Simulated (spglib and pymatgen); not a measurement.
**ZrAlCo structure problem**

This cell was written in a non-standard basis with a shifted origin.

```
CELL_PARAMETERS angstrom
      0.00000     0.00000    -8.90087
      0.00000     2.60898    -4.45043
      8.16761    -2.60898     4.45043
ATOMIC_POSITIONS crystal
  Al 0.96544 0.35725 0.32559
  Al 0.47504 0.33805 0.32559
  Al 0.12495 0.11337 0.59131
  Al 0.12495 0.58193 0.05987
  Co 0.30154 0.34765 0.82559
  Co 0.30577 0.82463 0.82559
  Co 0.78275 0.87067 0.82559
  Co 0.96501 0.84765 0.32559
  Zr 0.46621 0.63638 0.11432
  Zr 0.80143 0.17494 0.65288
  Zr 0.46621 0.05892 0.53686
  Zr 0.80143 0.52036 0.99830
```

Reduce this cell to its standard setting and name the space group.

Orthorhombic, point group mm2, Pearson symbol oS24; the primitive cell holds 12 atoms. Sites, in one of the equivalent choices of origin:

Space group Amm2 (No. 38); a = 8.168 Å, b = 5.218 Å, c = 8.901 Å, α = β = γ = 90.00°

```json
[
 {"atom": "Zr", "site": "4c", "symmetry": ".m.", "x": "0.2887", "y": "0.0000", "z": "0.6657"},
 {"atom": "Zr", "site": "4c", "symmetry": ".m.", "x": "0.1727", "y": "0.0000", "z": "0.3304"},
 {"atom": "Al", "site": "4c", "symmetry": ".m.", "x": "0.2343", "y": "0.0000", "z": "0.0069"},
 {"atom": "Al", "site": "4e", "symmetry": "m..", "x": "0.5000", "y": "0.2452", "z": "0.4116"},
 {"atom": "Co", "site": "2b", "symmetry": "mm2", "x": "0.5000", "y": "0.5000", "z": "0.6669"},
 {"atom": "Co", "site": "4d", "symmetry": "m..", "x": "0.0000", "y": "0.2615", "z": "0.0876"},
 {"atom": "Co", "site": "2a", "symmetry": "mm2", "x": "0.0000", "y": "0.0000", "z": "0.8303"}
]
```

The structure is the DFT-relaxed one (GGA, GGA+U or r2SCAN) of Materials Project entry mp-1215357. Analysis: spglib and pymatgen, 0.01 Å.
